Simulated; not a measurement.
Gas-phase reaction 2 R1 → P1 + P2, each structure at its B3LYP-D3(BJ)/def2-TZVP stationary point, reached from a drawn start (curvature not checked).
P1: F5ORe (SMILES [O]=[Re]([F])([F])([F])([F])[F]), charge 0, multiplicity 1.
R1, F4ORe (SMILES [O]=[Re]([F])([F])([F])[F]) (charge 0, multiplicity 2):
```xyz
6

Re     0.10535    -0.00084    -0.00027
F     -0.46472     0.00976     1.77424
F     -0.47001    -0.00253    -1.77310
O      1.76365    -0.01344    -0.00251
F     -0.45359     1.77712    -0.00467
F     -0.48058    -1.77007     0.00631
```
P2, F3ORe (SMILES [O]=[Re]([F])([F])[F]) (charge 0, multiplicity 3, Z-matrix in Å and degrees):
```
Re
O 1 1.6750
F 1 1.8712 2 109.14
F 1 1.8712 2 109.14 3 -156.85
F 1 1.8822 2 126.61 4 -101.58
```

P less R. No zero-point or thermal terms; singlets are restricted closed shells; open shells are unrestricted; no spin–orbit coupling. The spin states of the d-block species are the ones drawn and need not be the lowest.

Cores are frozen in the correlated methods.

Codes used: the program. All values are computed, each at the level named. Elements past Kr take the def2 small-core potentials, without spin–orbit coupling.

Question: What reaction energy does CCSD/def2-SVP give?

Answer: 50.5 kcal/mol

Question: What reaction energy does PBE0/def2-TZVPP give?

Answer: 44.4 kcal/mol

Question: Predict the reaction energy from revPBE/def2-TZVPP.

Answer: 36.7 kcal/mol
